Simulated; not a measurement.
# What Pb2C (model cell, started as cuprite) distorts into, part 2 of 2

Which phase does Pb2C (model cell, started as cuprite) fall into along its unstable mode, and how much energy does it gain?

DFT PBEsol, scalar-relativistic, plane waves, PAW.

So far, highest frequency on the path or at a solved wavevector (cm⁻¹): step 2 (phonons on a q mesh) 418. Also lowest frequency on the path (cm⁻¹): step 2 -279.

The structure was built from a prototype and need not be the compound's stable phase.

**6. Relaxing from the distorted cell**

Starting from the lowest point found, all atoms and the cell are let go, so that strain and other modes of the same symmetry can join in.

The input, input.yaml:

```yaml
crystal:
  lattice:
    - [-5.3121165119, 0.0, 0.0]
    - [0.0, -5.3121165119, -5.3121165119]
    - [0.0, -5.3121165119, 5.3121165119]
  atoms:
    - { symbol: C, position: [0.0, 1.0292846536, 0.0] }
    - { symbol: C, position: [0.0, 0.4707153464, 0.5] }
    - { symbol: C, position: [0.5, 0.0292846536, 0.5] }
    - { symbol: C, position: [0.5, 0.4707153464, 0.0] }
    - { symbol: Pb, position: [0.75, 0.25, 0.5] }
    - { symbol: Pb, position: [0.75, 0.75, 0.0] }
    - { symbol: Pb, position: [0.25, 0.9985955774, 0.25] }
    - { symbol: Pb, position: [0.25, 0.5014044226, 0.75] }
    - { symbol: Pb, position: [0.25, 0.9985955774, 0.75] }
    - { symbol: Pb, position: [0.25, 0.5014044226, 0.25] }
    - { symbol: Pb, position: [0.75, 0.75, 0.5] }
    - { symbol: Pb, position: [0.75, 0.25, 0.0] }
kpoints:
  mp_grid: { grid: [6, 4, 4] }
hamiltonian:
  xc: pbesol
scf:
  occupations: { method: methfessel_paxton, width: 0.15 }
output:
  forces: true
  stress: true
  eigenvalues: true
relax:
  adjacent_minimum: "off"
  f_tol: 0.002
  max_steps: 120
  cell: { stress_tol: 0.03 }
```

Started as:

```console
$ dft run input.yaml --threads 8 --pin off --max-ram 14336MiB --backend cpu --events-out ev --progress --plain --runs-dir out
```

Numbers of over 12 decimals in the logs are rounded to 6 here.

Log:

```text
[...]
Crystal: 12 atoms, lattice volume = 299.801 Å³
Basis set: ecut = 420 eV, 5913 PW (Γ), exchange–correlation on 72×108×108 points (8 copies of the dense FFT grid, shifted against one another)
Bands: 77, of which v1, the nominal top of the filled ones, is band 64 counted from 1 (63 counted from 0)
Symmetry: 8 space group operations
[...]
k-points: 36 of 96
[...]
SCF iter   1: F=—  HF=-95008.559454 eV  |F-HF|=—  |Δ(HF+E_count)|=         —  Δρ=7.38e-3  dr2=2.87e-1  ethr=1.77e-3  ⟨swp⟩=8.3  Hψ=12072  notcnv=0
[...]
SCF iter   8: F=-95008.509559 eV  HF=-95008.509559 eV  |F-HF|=5.18e-9  |Δ(HF+E_count)|=   1.21e-8  S|Δr|=    0.00e0  Δρ=1.30e-6  dr2=1.32e-8  ethr=7.81e-11  ⟨swp⟩=5.0  Hψ=8730  notcnv=0
SCF 1 converged in 8 iterations: F = -95008.509559 eV  dr2 = 1.32e-8
[...]
relax step   1: F+E_penalty+E_count = -95008.50955890 eV  Δ(F+E_penalty+E_count) = +0.000e0 eV  max|allowed force component| = 3.799e-1 eV/Å  Δτ_max = 0.0000 Å  P = +0.554 GPa  Ω = 299.801 Å³  (8 SCF iters, dr2 threshold 1.00e-7 eV, accepted)
Crystal: 12 atoms, lattice volume = 299.954 Å³
Basis set: ecut = 420 eV, 5905 PW (Γ), exchange–correlation on 72×108×108 points (8 copies of the dense FFT grid, shifted against one another)
[...]
SCF iter   7: F=-95008.904941 eV  HF=-95008.904941 eV  |F-HF|=5.38e-8  |Δ(HF+E_count)|=   2.09e-7  S|Δr|=    0.00e0  Δρ=4.89e-6  dr2=1.61e-7  ethr=9.37e-10  ⟨swp⟩=9.5  Hψ=12973  notcnv=0
SCF 2 converged in 7 iterations: F = -95008.904941 eV  dr2 = 1.61e-7
relax step   2: F+E_penalty+E_count = -95008.90494112 eV  Δ(F+E_penalty+E_count) = -3.954e-1 eV  max|allowed force component| = 2.238e-1 eV/Å  Δτ_max = 0.1967 Å  P = -0.002 GPa  Ω = 299.954 Å³  energy of the carried Pulay correction = -7.392e-5 eV  (7 SCF iters, dr2 threshold 1.20e-6 eV, accepted)
Crystal: 12 atoms, lattice volume = 300.168 Å³
Basis set: ecut = 420 eV, 5841 PW (Γ), exchange–correlation on 72×108×108 points (8 copies of the dense FFT grid, shifted against one another)
[...]
SCF iter   7: F=-95009.005641 eV  HF=-95009.005641 eV  |F-HF|=1.09e-7  |Δ(HF+E_count)|=  2.91e-10  S|Δr|=    0.00e0  Δρ=4.94e-6  dr2=2.62e-7  ethr=9.37e-10  ⟨swp⟩=9.9  Hψ=12387  notcnv=0
SCF 3 converged in 7 iterations: F = -95009.005641 eV  dr2 = 2.62e-7
relax step   3: F+E_penalty+E_count = -95009.00564125 eV  Δ(F+E_penalty+E_count) = -1.007e-1 eV  max|allowed force component| = 4.428e-1 eV/Å  Δτ_max = 0.1941 Å  P = +0.011 GPa  Ω = 300.168 Å³  energy of the carried Pulay correction = -1.770e-4 eV  (7 SCF iters, dr2 threshold 1.20e-6 eV, accepted)
[... from here on, the SCF cycles and remarks between the steps are left out ...]
relax step   4: F+E_penalty+E_count = -95009.20326475 eV  Δ(F+E_penalty+E_count) = -1.976e-1 eV  max|allowed force component| = 5.712e-2 eV/Å  Δτ_max = 0.0729 Å  P = -0.625 GPa  Ω = 302.352 Å³  energy of the carried Pulay correction = -1.226e-3 eV  (6 SCF iters, dr2 threshold 1.20e-6 eV, accepted)
relax step   5: F+E_penalty+E_count = -95009.24038564 eV  Δ(F+E_penalty+E_count) = -3.712e-2 eV  max|allowed force component| = 1.024e-1 eV/Å  Δτ_max = 0.0330 Å  P = +0.519 GPa  Ω = 296.022 Å³  energy of the carried Pulay correction = +1.835e-3 eV  (6 SCF iters, dr2 threshold 1.20e-6 eV, accepted)
relax step   6: F+E_penalty+E_count = -95009.24937086 eV  Δ(F+E_penalty+E_count) = -8.985e-3 eV  max|allowed force component| = 5.321e-2 eV/Å  Δτ_max = 0.0125 Å  P = +0.046 GPa  Ω = 298.474 Å³  energy of the carried Pulay correction = +6.415e-4 eV  (5 SCF iters, dr2 threshold 1.20e-6 eV, accepted)
relax step   7: F+E_penalty+E_count = -95009.25320756 eV  Δ(F+E_penalty+E_count) = -3.837e-3 eV  max|allowed force component| = 1.118e-2 eV/Å  Δτ_max = 0.0208 Å  P = +0.010 GPa  Ω = 298.712 Å³  energy of the carried Pulay correction = +5.260e-4 eV  (7 SCF iters, dr2 threshold 1.77e-7 eV, accepted)
relax step   8: F+E_penalty+E_count = -95009.25437353 eV  Δ(F+E_penalty+E_count) = -1.166e-3 eV  max|allowed force component| = 2.033e-3 eV/Å  Δτ_max = 0.0128 Å  P = -0.014 GPa  Ω = 298.861 Å³  energy of the carried Pulay correction = +4.541e-4 eV  (7 SCF iters, dr2 threshold 1.84e-8 eV, accepted)
relax step   9: F+E_penalty+E_count = -95009.25450996 eV  Δ(F+E_penalty+E_count) = -1.364e-4 eV  max|allowed force component| = 2.234e-3 eV/Å  Δτ_max = 0.0006 Å  P = +0.013 GPa  Ω = 298.695 Å³  energy of the carried Pulay correction = +5.345e-4 eV  (6 SCF iters, dr2 threshold 3.35e-9 eV, accepted)
relax step  10: F+E_penalty+E_count = -95009.25446994 eV  Δ(F+E_penalty+E_count) = +4.002e-5 eV  max|allowed force component| = 3.099e-3 eV/Å  Δτ_max = 0.0012 Å  P = -0.000 GPa  Ω = 298.779 Å³  energy of the carried Pulay correction = +4.938e-4 eV  (6 SCF iters, dr2 threshold 3.12e-10 eV, accepted)
relax step  11: F+E_penalty+E_count = -95009.25448111 eV  Δ(F+E_penalty+E_count) = -1.117e-5 eV  max|allowed force component| = 1.662e-4 eV/Å  Δτ_max = 0.0009 Å  P = -0.000 GPa  Ω = 298.774 Å³  energy of the carried Pulay correction = +4.962e-4 eV  (5 SCF iters, dr2 threshold 6.00e-10 eV, accepted)
relax step  12: F+E_penalty+E_count = -95009.26102461 eV  Δ(F+E_penalty+E_count) = -6.544e-3 eV  max|allowed force component| = 7.587e-4 eV/Å  Δτ_max = 0.0000 Å  P = +0.023 GPa  Ω = 298.774 Å³  stress off target by 8.41e-2 GPa  SCF on the basis re-selected at this cell (its energy is not comparable with the rows above)  (6 SCF iters)
relax step  13: F+E_penalty+E_count = -95009.26107547 eV  Δ(F+E_penalty+E_count) = -5.086e-5 eV  max|allowed force component| = 5.113e-3 eV/Å  Δτ_max = 0.0030 Å  P = -0.023 GPa  Ω = 299.062 Å³  energy of the carried Pulay correction = -1.450e-4 eV  (6 SCF iters, dr2 threshold 1.77e-8 eV, accepted)
relax step  14: F+E_penalty+E_count = -95009.26120742 eV  Δ(F+E_penalty+E_count) = -1.319e-4 eV  max|allowed force component| = 3.190e-3 eV/Å  Δτ_max = 0.0022 Å  P = +0.007 GPa  Ω = 298.899 Å³  energy of the carried Pulay correction = -6.067e-5 eV  (7 SCF iters, dr2 threshold 1.63e-9 eV, accepted)
relax step  15: F+E_penalty+E_count = -95009.26119081 eV  Δ(F+E_penalty+E_count) = +1.660e-5 eV  max|allowed force component| = 4.330e-4 eV/Å  Δτ_max = 0.0009 Å  P = -0.001 GPa  Ω = 298.942 Å³  energy of the carried Pulay correction = -8.263e-5 eV  (6 SCF iters, dr2 threshold 6.36e-10 eV, accepted)
[...]
SCF iter   5: F=-95009.261232 eV  HF=-95009.261232 eV  |F-HF|=2.91e-11  |Δ(HF+E_count)|=  2.91e-11  S|Δr|=    0.00e0  Δρ=3.80e-8  dr2=2.07e-11  ethr=1.00e-12  ⟨swp⟩=5.0  Hψ=8512  notcnv=0
SCF 16 converged in 5 iterations: F = -95009.261232 eV  dr2 = 2.07e-11
relax step  16: F+E_penalty+E_count = -95009.26123192 eV  Δ(F+E_penalty+E_count) = -4.111e-5 eV  max|allowed force component| = 4.257e-4 eV/Å  Δτ_max = 0.0000 Å  P = -0.001 GPa  Ω = 298.942 Å³  stress off target by 3.16e-3 GPa  SCF on the basis re-selected at this cell (its energy is not comparable with the rows above)  (5 SCF iters)
[...]
SCF converged after 5 iterations
[...]
Free energy (F): -95009.261232 eV
[...]
Internal energy: -95009.267565 eV  (E = F + TS)
E sigma→0 (E₀):  -95009.262815 eV
Entropy (-TS):   0.006333 eV (0.528 meV/atom)
Fermi energy:    9.067736 eV
[...]
--- Forces (eV/Å), atoms counted from 1 ---
  atom   1  C     -0.00042571     0.00002621     0.00002621
  atom   2  C     -0.00042571    -0.00002621    -0.00002621
  atom   3  C      0.00042571     0.00002621     0.00002621
  atom   4  C      0.00042571    -0.00002621    -0.00002621
  atom   5  Pb     0.00000000     0.00000000    -0.00000000
  atom   6  Pb     0.00000000     0.00000000     0.00000000
  atom   7  Pb     0.00000000     0.00000360     0.00000360
  atom   8  Pb    -0.00000000    -0.00000360    -0.00000360
  atom   9  Pb    -0.00000000     0.00000360     0.00000360
  atom  10  Pb     0.00000000    -0.00000360    -0.00000360
  atom  11  Pb    -0.00000000     0.00000000     0.00000000
  atom  12  Pb     0.00000000     0.00000000     0.00000000
  max |Σ_I F_I| component: 1.73e-17 eV/Å
--- Stress (GPa, compression-positive) ---
       -0.001656      -0.000000      -0.000000
       -0.000000      -0.000237       0.002926
       -0.000000       0.002926      -0.000237
  P = ⅓ Tr σ = -0.0007 GPa (-0.007 kbar)
--- Band table (eV; the first three rows and the last of 36) ---
  k-point 0: bands = [... 60 lower, 7.5234, 7.5472, 7.7116, 9.8399, 9.9836, 10.1431, 10.2799, 10.2915, ... 9 higher]
  k-point 1: bands = [... 60 lower, 7.8154, 8.3343, 8.5725, 9.2134, 9.7688, 9.8997, 10.2146, 10.2466, ... 9 higher]
  k-point 2: bands = [... 60 lower, 7.9281, 7.9281, 9.3005, 9.3005, 9.4541, 9.4541, 9.8349, 9.8349, ... 9 higher]
  k-point 35: bands = [... 60 lower, 8.1005, 8.1005, 8.1925, 8.1925, 10.3980, 10.3980, 10.5006, 10.5006, ... 9 higher]
--- Relaxed structure (14 steps of the walk, 14 accepted, 2 SCFs on fresh bases) ---
  F+E_penalty+E_count = -95009.26123192 eV   max|allowed force component| = 4.257e-4 eV/Å   (the final SCF, on the basis selected at the relaxed cell)
  cell:  # Å, volume = 298.9418 Å³
    - [-5.345824, 0, 0]
    - [0, -5.668452, -5.668452]
    - [0, -4.932618, 4.932618]
  atoms:
    - { symbol: C, position: [0.000794379, 1.039403, 0.0] }
    - { symbol: C, position: [0.000794379, 0.460597, 0.500000] }
    - { symbol: C, position: [0.499206, 0.039403, 0.5] }
    - { symbol: C, position: [0.499206, 0.460597, 0.0] }
    - { symbol: Pb, position: [0.750000, 0.25, 0.5] }
    - { symbol: Pb, position: [0.750000, 0.75, 0.0] }
    - { symbol: Pb, position: [0.25, 0.952529, 0.250000] }
    - { symbol: Pb, position: [0.25, 0.547471, 0.750000] }
    - { symbol: Pb, position: [0.25, 0.952529, 0.75] }
    - { symbol: Pb, position: [0.25, 0.547471, 0.250000] }
    - { symbol: Pb, position: [0.750000, 0.75, 0.5] }
    - { symbol: Pb, position: [0.750000, 0.25, 0.0] }
```

Wall time 1.8 min (8 threads of Arm Neoverse V2, shared host); peak memory 1.6 GiB; 14 min of CPU time.

Relaxation path:

```tsv
step	energy less that of the first step (eV)	largest force component (eV/Å)	pressure (GPa)	volume (Å³)
1	0.0000	0.3799	0.55	299.80
2	-0.3954	0.2238	0.00	299.95
3	-0.4961	0.4428	0.01	300.17
4	-0.6937	0.0571	-0.62	302.35
5	-0.7308	0.1024	0.52	296.02
6	-0.7398	0.0532	0.05	298.47
7	-0.7436	0.0112	0.01	298.71
8	-0.7448	0.0020	-0.01	298.86
9	-0.7450	0.0022	0.01	298.69
10	-0.7449	0.0031	0.00	298.78
11	-0.7449	0.0002	0.00	298.77
12*	-0.7515	0.0008	0.02	298.77
13	-0.7515	0.0051	-0.02	299.06
14	-0.7516	0.0032	0.01	298.90
15	-0.7516	0.0004	0.00	298.94
16*	-0.7517	0.0004	0.00	298.94
```

Relaxation steps marked * repeat the geometry before them on a plane-wave basis chosen anew for their cell, so energy and pressure can jump there.

Forces are held to the 8 operations that the run works with; a distortion that breaks them can't arise in this run.

```tsv
conventional cell, symmetrised	before	after	change
a (Å)	5.312	5.346	+0.6 %
b (Å)	7.512	8.016	+6.7 %
c (Å)	7.512	6.976	-7.1 %
volume (Å³/atom)	24.98	24.91	-0.3 %
```

The atoms that moved most (Å, as changes of fractional coordinates times the final cell):

```tsv
atom	dx	dy	dz	length
Pb8	0.000	-0.261	-0.261	0.369
Pb9	0.000	0.261	0.261	0.369
Pb10	0.000	-0.261	-0.261	0.369
Pb7	0.000	0.261	0.261	0.369
C3	0.004	-0.057	-0.057	0.081
C4	0.004	0.057	0.057	0.081
C1	-0.004	-0.057	-0.057	0.081
C2	-0.004	0.057	0.057	0.081
```

The relaxed structure:

```
C Pb
1.0
    -5.34582    0.00000    0.00000
     0.00000   -5.66845   -5.66845
     0.00000   -4.93262    4.93262
C Pb
4 8
Direct
  0.00079 0.03940 0.00000
  0.00079 0.46060 0.50000
  0.49921 0.03940 0.50000
  0.49921 0.46060 0.00000
  0.75000 0.25000 0.50000
  0.75000 0.75000 0.00000
  0.25000 0.95253 0.25000
  0.25000 0.54747 0.75000
  0.25000 0.95253 0.75000
  0.25000 0.54747 0.25000
  0.75000 0.75000 0.50000
  0.75000 0.25000 0.00000
```

This step gave:

```yaml
pressure: -7.10e-4 GPa
volume_per_atom: 24.91 Å³
```

The distorted start has space group Pccm; the relaxation ends in Pccm.

**7. What came out**

- unstable mode of the parent: q = (0, -0.5, -0.5), 278i cm⁻¹
- depth at the lowest point sampled: 12.1 meV/atom
- largest atomic shift at that point: 0.22 Å
- space group reached (within 0.01 Å): Pccm
- energy gained over the parent (first relaxation, on the mesh of the frozen mode): 74.8 meV/atom
- volume per atom, phase reached: 24.9 Å³

In words: Along this mode the structure falls into Pccm, 74.8 meV/atom below the parent. At the parent's cell the well is 12.09 meV/atom deep on the steps tried, with its lowest point at a shift of 0.22 Å. Relaxing atoms and cell changes the gain by +62.69 meV/atom against the lowest step (energies at zero smearing). Most of the total comes from this relaxation. The modes of the phase reached were not computed on this path. Of the 6 patterns followed to their end from this parent, this one ends 6.60 meV/atom above the lowest, P222. Each path keeps the symmetry of its pattern, so a lower phase may lie along a pattern not tried. With no gap, or one that is small against the smearing, the frequencies hang on the k mesh and the smearing, most of all near Kohn anomalies. Spin-orbit coupling is left out, which can matter for the heavy elements here. The starting cell was built on a prototype and not taken from a measurement, so the phase need not exist.

[Logs are printed without paths, hosts, clocks, repeated set-up lines and the standing remarks that a program may print on its own settings, such as how far it seeks lower states.]

[Hosts, paths, dates, database ids (printed as entryN), source tags and the programs' standing remarks are cut or masked in the printed files.]
